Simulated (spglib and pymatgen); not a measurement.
## Mg3MnTe4 in P-4m2

Space group P-4m2 (No. 115); a = b = 4.5679 Å, c = 12.8043 Å, α = β = γ = 90.00°

```tsv
atom	site	symmetry	x	y	z
Mg	2e	2mm.	0.0000	0.0000	0.2460
Mg	1c	-4m2	0.5000	0.5000	0.5000
Mn	1b	-4m2	0.5000	0.5000	0.0000
Te	2g	2mm.	0.0000	0.5000	0.3727
Te	2g	2mm.	0.5000	0.0000	0.1199
```

**Question.** Generate every atomic position in the conventional cell.

**Answer.** 8 atoms, in fractional coordinates:

| atom | x | y | z |
|---|---|---|---|
| Mg | 0.0000 | 0.0000 | 0.2460 |
| Mg | 0.0000 | 0.0000 | 0.7540 |
| Mg | 0.5000 | 0.5000 | 0.5000 |
| Mn | 0.5000 | 0.5000 | 0.0000 |
| Te | 0.0000 | 0.5000 | 0.3727 |
| Te | 0.5000 | 0.0000 | 0.6273 |
| Te | 0.0000 | 0.5000 | 0.8801 |
| Te | 0.5000 | 0.0000 | 0.1199 |

The structure is the DFT-relaxed one (GGA, GGA+U or r2SCAN) of Materials Project entry mp-1222145. Analysis: spglib and pymatgen, 0.01 Å.
